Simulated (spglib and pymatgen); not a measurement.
**TlPd$_{5}$Se in P4/mmm**

Space group P4/mmm (No. 123); a = b = 4.0724 Å, c = 7.1460 Å, α = β = γ = 90.00°

```
atom  site  symmetry       x       y       z
----  ----  --------  ------  ------  ------
Tl      1c     4/mmm  0.5000  0.5000  0.0000
Pd      4i      2mm.  0.0000  0.5000  0.2840
Pd      1a     4/mmm  0.0000  0.0000  0.0000
Se      1b     4/mmm  0.0000  0.0000  0.5000
```

Q: Describe the stacking of atomic layers parallel to (110) and the surface mesh of an ideal cut.

A: Surface mesh 5.759 Å × 7.146 Å, angle 90.0°, area 41.16 Å². The stacking repeats (up to a lateral shift) every 2.880 Å. Layers (atoms within 0.1 Å grouped), per mesh:

```
layer  height (Å)     atoms  gap to next (Å)
-----  ----------  --------  ---------------
1            0.00       Pd4             1.44
2            1.44  Tl Pd Se             1.44
```

Structure: Materials Project mp-1025248, relaxed with DFT. Worked out with spglib and pymatgen to 0.01 Å.
